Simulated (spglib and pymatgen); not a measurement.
CeCoSi2 structure problem

The cell below is in an arbitrary setting: basis, origin, orientation and order of atoms are not standard.

```yaml
crystal:
  lattice:
    - [-4.22008, -2.65668, -2.74946]
    - [-1.17883, -0.20450, -3.81941]
    - [2.13772, -7.92933, -4.42944]
  atoms:
    - { symbol: Ce, position: [0.42821, 0.94960, 0.50053] }
    - { symbol: Ce, position: [0.20891, 0.23030, 0.93913] }
    - { symbol: Co, position: [0.64013, 0.16152, 0.07669] }
    - { symbol: Co, position: [0.99699, 0.01838, 0.36297] }
    - { symbol: Si, position: [0.85951, 0.88090, 0.63793] }
    - { symbol: Si, position: [0.77761, 0.29900, 0.80173] }
    - { symbol: Si, position: [0.06895, 0.59034, 0.21905] }
    - { symbol: Si, position: [0.56817, 0.58956, 0.22061] }
```

Determine the space group and list the independent atoms.

Orthorhombic, point group mmm, Pearson symbol oS16; the primitive cell holds 8 atoms. Sites, in one of the equivalent choices of origin:

Space group Cmcm (No. 63); a = 4.051 Å, b = 16.364 Å, c = 4.002 Å, α = 90.00°, β = 90.00°, γ = 90.00°

| atom | site | symmetry | x | y | z |
|---|---|---|---|---|---|
| Ce | 4c | m2m | 0.0000 | 0.1097 | 0.7500 |
| Co | 4c | m2m | 0.0000 | 0.6784 | 0.2500 |
| Si | 4c | m2m | 0.0000 | 0.2496 | 0.2500 |
| Si | 4c | m2m | 0.0000 | 0.5410 | 0.2500 |

Coordinates from mp-7095 of the Materials Project (computed, not measured). Analysis: spglib and pymatgen, 0.01 Å.
